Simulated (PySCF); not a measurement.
Ligand exchange on a metal centre used in film growth or etching (Nb OH-NH2). Gas-phase values, no solvent. One relaxed conformer stands for each flexible species; it need not be the lowest.

Calculation: PBE-D3(BJ)/def2-TZVP // PBE-D3(BJ)/def2-SVP (PySCF). All candidates: neutral, multiplicity 1. 

The HOMO–LUMO gap is 3.23 eV. The HOMO comes out as -5.43 eV. The LUMO is -2.20 eV.

Question: Identify which member has these values.
A. [Nb(OH)3(NH2)2]
B. [Nb(OH)(NH2)4]
C. [Nb(NH2)5]
D. [Nb(OH)5]

Answer: A, [Nb(OH)3(NH2)2]. The others give [Nb(NH2)5]: 3.42 eV, -5.14 eV, -1.72 eV; [Nb(OH)(NH2)4]: 3.78 eV, -5.47 eV, -1.69 eV; [Nb(OH)5]: 4.41 eV, -6.93 eV, -2.52 eV
